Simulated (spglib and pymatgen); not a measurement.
```cif
data_C4Gd24Mg92
_chemical_formula_sum 'Gd24 Mg92 C4'
_space_group_name_H-M_alt 'Fm-3m'
_space_group_IT_number 225
_space_group_name_Hall '-F 4 2 3'
_cell_length_a 14.25543
_cell_length_b 14.25543
_cell_length_c 14.25543
_cell_angle_alpha 90.000
_cell_angle_beta 90.000
_cell_angle_gamma 90.000
loop_
_atom_site_label
_atom_site_type_symbol
_atom_site_symmetry_multiplicity
_atom_site_Wyckoff_symbol
_atom_site_fract_x
_atom_site_fract_y
_atom_site_fract_z
_atom_site_occupancy
Gd1 Gd 24 e 0.00000 0.00000 0.17999 1
Mg1 Mg 32 f 0.16900 0.16900 0.16900 1
Mg2 Mg 32 f 0.37968 0.37968 0.37968 1
Mg3 Mg 24 d 0.00000 0.25000 0.25000 1
Mg4 Mg 4 b 0.50000 0.50000 0.50000 1
C1 C 4 a 0.00000 0.00000 0.00000 1
```

**Question.** List the strongest reflections for Cu Kα radiation (λ = 1.54184 Å).

**Answer.** Simulated powder pattern, Cu Kα, λ = 1.54184 Å (kinematic, ideal powder, no thermal factors, no anomalous dispersion; the 30 strongest lines at most, above 1 %, up to 2θ = 90°):

```
2θ (°)  d (Å)  I/Imax (%)             hkl
------  -----  ----------  --------------
10.75   8.230          60           (111)
12.42   7.128          30           (200)
21.59   4.115          22           (222)
24.99   3.564          13           (400)
27.27   3.270          41           (331)
30.73   2.910          38           (422)
32.64   2.743         100     (333)+(511)
35.63   2.520          21           (440)
37.87   2.376          34     (600)+(442)
40.00   2.254         5.1           (620)
45.44   1.996          18     (551)+(711)
45.91   1.977          11           (640)
49.09   1.856         4.9     (731)+(553)
51.27   1.782         3.3           (800)
52.55   1.742          12           (733)
54.63   1.680          33     (660)+(822)
55.85   1.646          18     (751)+(555)
56.26   1.635         5.1           (662)
59.42   1.555          17           (842)
60.97   1.520         3.1           (664)
65.11   1.433          25     (933)+(755)
68.03   1.378         3.0     (773)+(951)
68.39   1.372         7.6  (666)+(10 2 2)
73.71   1.285         5.8  (11 1 1)+(775)
76.83   1.241         7.5           (882)
78.20   1.222         3.8  (10 6 0)+(866)
79.22   1.209         4.1  (973)+(11 3 3)
80.92   1.188         6.7  (884)+(12 0 0)
81.94   1.176         8.3  (11 5 1)+(777)
86.32   1.127         3.9        (12 4 0)
```

Structure: Materials Project mp-1192643, relaxed with DFT. Worked out with spglib and pymatgen to 0.01 Å.
